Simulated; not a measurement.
def2 core potentials replace the inner electrons of Sb.

**SbSi58H60+ (central Si replaced) (charge 1, multiplicity 1)**

The numbers are results of PBE-D3(BJ)/def2-SVP run with an electronic-structure code, not measurements.

| Item | Value |
|---|---|
| HOMO | -8.07 eV |
| LUMO | -5.29 eV |
| HOMO–LUMO gap | 2.77 eV |
| total energy | -17054.2756 Ha |

```xyz
119

Sb    -0.0002     0.0007     0.0027
Si    -1.4848    -1.4842     1.4909
Si    -1.4873     1.4850    -1.4836
Si     1.4845    -1.4868    -1.4827
Si     1.4864     1.4880     1.4864
Si    -2.7749    -2.7741     0.0096
Si    -2.7773     0.0016    -2.7714
Si    -2.7729    -0.0009     2.7806
Si    -2.7764     2.7744    -0.0008
Si     0.0014    -2.7761    -2.7714
Si    -0.0015    -2.7728     2.7802
Si    -0.0058     2.7741    -2.7744
Si     0.0045     2.7782     2.7759
Si     2.7737    -2.7758     0.0001
Si     2.7737    -0.0050    -2.7729
Si     2.7768     0.0063     2.7756
Si     2.7746     2.7761     0.0018
Si    -4.0915    -1.3535    -1.3469
Si    -4.0902     1.3531     1.3581
Si    -1.3544    -4.0901    -1.3475
Si    -1.3548    -1.3541    -4.0876
Si    -1.3494     1.3563     4.0942
Si    -1.3541     4.0912     1.3538
Si     1.3520    -4.0907     1.3577
Si     1.3562    -1.3494     4.0931
Si     1.3513     1.3513    -4.0879
Si     1.3504     4.0909    -1.3535
Si     4.0903    -1.3527     1.3541
Si     4.0902     1.3520    -1.3525
Si    -5.4586     0.0049     0.0011
Si     0.0004    -5.4581     0.0029
Si    -0.0008    -0.0022    -5.4555
Si    -0.0001    -0.0007     5.4615
Si     0.0025     5.4587     0.0046
Si     5.4581     0.0030     0.0042
Si    -4.1289    -4.1293     1.4014
Si    -4.1284    -1.3901     4.1375
Si    -4.1356     1.3908    -4.1257
Si    -4.1320     4.1299    -1.3913
Si    -1.3916    -4.1262     4.1384
Si    -1.3973     4.1264    -4.1319
Si     1.3912    -4.1335    -4.1260
Si     1.3963     4.1358     4.1283
Si     4.1291    -4.1319    -1.3899
Si     4.1278    -1.3963    -4.1289
Si     4.1336     1.3983     4.1284
Si     4.1312     4.1337     1.3895
Si    -5.4779    -2.8953     2.9054
Si    -5.4827     2.9037    -2.9002
Si    -2.8975    -5.4770     2.9085
Si    -2.9018    -2.8994     5.4873
Si    -2.9055     2.8948    -5.4784
Si    -2.8995     5.4773    -2.8981
Si     2.9008    -5.4818    -2.8978
Si     2.8989    -2.9056    -5.4767
Si     2.9007     2.9029     5.4780
Si     2.9061     5.4839     2.9000
Si     5.4780    -2.9001    -2.8956
Si     5.4816     2.9073     2.8991
H     -4.9397    -2.2389    -2.2302
H     -4.9373     2.2388     2.2420
H     -2.2403    -4.9379    -2.2307
H     -2.2392    -2.2392    -4.9349
H     -2.2335     2.2408     4.9424
H     -2.2387     4.9387     2.2385
H      2.2371    -4.9385     2.2417
H      2.2419    -2.2335     4.9401
H      2.2360     2.2357    -4.9357
H      2.2338     4.9388    -2.2391
H      4.9377    -2.2364     2.2399
H      4.9374     2.2358    -2.2383
H     -6.3292     0.8705    -0.8635
H     -6.3533    -0.8481     0.8535
H      0.8618    -6.3353    -0.8592
H     -0.8561    -6.3461     0.8589
H      0.8590    -0.8622    -6.3363
H     -0.8587     0.8560    -6.3399
H      0.8545     0.8531     6.3534
H     -0.8637    -0.8646     6.3348
H      0.8671     6.3307     0.8690
H     -0.8511     6.3519    -0.8486
H      6.3320     0.8663     0.8678
H      6.3495    -0.8507    -0.8510
H     -4.9973    -4.9979     0.5228
H     -4.9972    -0.5099     5.0040
H     -5.0048     0.5104    -4.9917
H     -4.9981     5.0000    -0.5120
H     -0.5119    -4.9939     5.0065
H     -0.5187     4.9936    -5.0016
H      0.5108    -5.0015    -4.9931
H      0.5177     5.0044     4.9967
H      4.9978    -4.9994    -0.5105
H      4.9959    -0.5174    -4.9976
H      5.0022     0.5196     4.9966
H      4.9986     5.0005     0.5082
H     -6.6623    -2.2430     2.2524
H     -5.9921    -3.8982     3.9097
H     -5.9808     3.9107    -3.9087
H     -6.6781     2.2625    -2.2562
H     -2.2470    -6.6643     2.2589
H     -3.9020    -5.9870     3.9133
H     -2.2577    -2.2541     6.6805
H     -3.9084    -3.9064     5.9889
H     -2.2570     2.2433    -6.6658
H     -3.9096     3.9003    -5.9883
H     -2.2443     6.6614    -2.2474
H     -3.9039     5.9919    -3.9007
H      3.9068    -5.9853    -3.9045
H      2.2562    -6.6736    -2.2505
H      3.9049    -3.9114    -5.9818
H      2.2514    -2.2597    -6.6677
H      3.9041     3.9064     5.9928
H      2.2479     2.2497     6.6620
H      3.9144     5.9836     3.9064
H      2.2622     6.6785     2.2572
H      6.6624    -2.2467    -2.2439
H      5.9922    -3.9043    -3.8985
H      5.9842     3.9142     3.9054
H      6.6742     2.2619     2.2541
```
Charge +1, spin multiplicity 1.
